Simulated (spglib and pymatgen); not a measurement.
Total pair distribution g(r) of the ideal crystal, all pairs weighted alike, broadened by a Gaussian of σ = 0.08 Å:

```
r (Å) | g(r)
      2.2 |  0.00
      2.3 |  0.01
      2.4 | ## 0.18
      2.5 | ######## 0.78
      2.6 | ################ 1.53
      2.7 | ################ 1.56
      2.8 | ################## 1.69
      2.9 | ############################## 2.86
      3.0 | ############################# 2.79
      3.1 | ############# 1.20
      3.2 | ###### 0.58
      3.3 | ### 0.29
      3.4 | #### 0.37
      3.5 | ########### 1.07
      3.6 | ############# 1.23
      3.7 | ############ 1.19
      3.8 | ########### 1.07
      3.9 | ################## 1.69
      4.0 | ################### 1.80
      4.1 | ############## 1.32
      4.2 | ############ 1.16
      4.3 | ######### 0.88
      4.4 | ######## 0.75
      4.5 | #### 0.42
      4.6 | #### 0.40
      4.7 | ######## 0.73
      4.8 | ######### 0.89
      4.9 | ######### 0.85
      5.0 | ########### 1.04
      5.1 | ########### 1.03
      5.2 | ####### 0.65
      5.3 | #### 0.43
      5.4 | ####### 0.70
      5.5 | ############# 1.20
      5.6 | ############## 1.32
      5.7 | ############# 1.20
      5.8 | ############ 1.19
      5.9 | ############# 1.21
      6.0 | ########### 1.04
```

### Question
To which candidate does the pair distribution belong?
A) YbCeS3, Cmcm (No. 63), a = 3.8681 Å, b = 13.2013 Å, c = 9.2413 Å, α = β = γ = 90.00°
B) CsYbS2, P6₃/mmc (No. 194), a = b = 4.2465 Å, c = 15.7190 Å, α = β = 90.00°, γ = 120.00°
C) YbCuSb2, P4/nmm, origin choice 1 (No. 129), a = b = 4.3968 Å, c = 9.6937 Å, α = β = γ = 90.00°
D) Yb(SbS2)2, Pnma (No. 62), a = 11.5433 Å, b = 3.9546 Å, c = 14.2456 Å, α = β = γ = 90.00°

### Answer
D, Yb(SbS2)2, Pnma (No. 62), a = 11.5433 Å, b = 3.9546 Å, c = 14.2456 Å, α = β = γ = 90.00°

Other candidates: YbCuSb2, DFT-relaxed, Materials Project mp-1078982; YbCeS3, DFT-relaxed, Materials Project mp-1079021; CsYbS2, DFT-relaxed, Materials Project mp-1080087.

Structure: Materials Project mp-1194386, relaxed with DFT. Analysis: spglib and pymatgen, 0.01 Å.
